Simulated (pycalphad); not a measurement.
An equivalent pycalphad script:

```python
from pycalphad import Database, equilibrium, calculate, variables as v
import numpy as np
db = Database('COST507.tdb')
comps = ['TI', 'AL', 'VA']
phases = ['AL11TI5', 'AL2TI', 'AL3M_D022', 'ALM_D019', 'ALTI', 'BCC_A2', 'FCC_A1', 'HCP_A3', 'LIQUID']
eq = equilibrium(db, comps, phases, {v.X('AL'): 0.666, v.T: np.arange(2600, 499, -75), v.P: 101325, v.N: 1}, output=['HM', 'SM'])
```

Source of the numbers: pycalphad with the COST 507 light-alloy database (1999); pressure 1 atm. These are 1990s assessments: newer ones move some temperatures and phases. Phase fractions are per mole of atoms. Kinetics are ignored, which matters at the lower temperatures.

Results at three of the temperatures:

```
T = 1475.00 K, P = 101325 Pa, N = 1 mol of atoms
G = -101378 J/mol, H = -2727 J/mol, S = 66.88 J/(mol K)  (SER reference)
chemical potentials (J/mol): Ti -118690, Al -92697
phase             fraction      x(Ti)      x(Al)
AL11TI5             0.7914     0.3200     0.6800
ALTI                0.2086     0.3871     0.6129
```

```
T = 1325.00 K, P = 101325 Pa, N = 1 mol of atoms
G = -91754 J/mol, H = -9356 J/mol, S = 62.19 J/(mol K)  (SER reference)
chemical potentials (J/mol): Ti -106057, Al -84581
phase             fraction      x(Ti)      x(Al)
AL2TI               0.9896     0.3333     0.6667
ALTI                0.0104     0.3976     0.6024
```

```
T = 575.00 K, P = 101325 Pa, N = 1 mol of atoms
G = -53862 J/mol, H = -33156 J/mol, S = 36.01 J/(mol K)  (SER reference)
chemical potentials (J/mol): Ti -58383, Al -51594
phase             fraction      x(Ti)      x(Al)
AL2TI               0.9932     0.3333     0.6667
ALTI                0.0068     0.4308     0.5692
```

Changes of the phase set, refined by bisection:

| T (°C) | phases above | phases below |
|---|---|---|
| 1395.2 | liquid | ALTI + liquid |
| 1378.7 | ALTI + liquid | AL11TI5 + ALTI |
| 1181.2 | AL11TI5 + ALTI | AL2TI + ALTI |

Database names, with the compositions (at.%) that they take in these runs: AL11TI5: Al 68 Ti 32; ALTI: Al 57-62 Ti 38-43; AL2TI: Al 67 Ti 33.
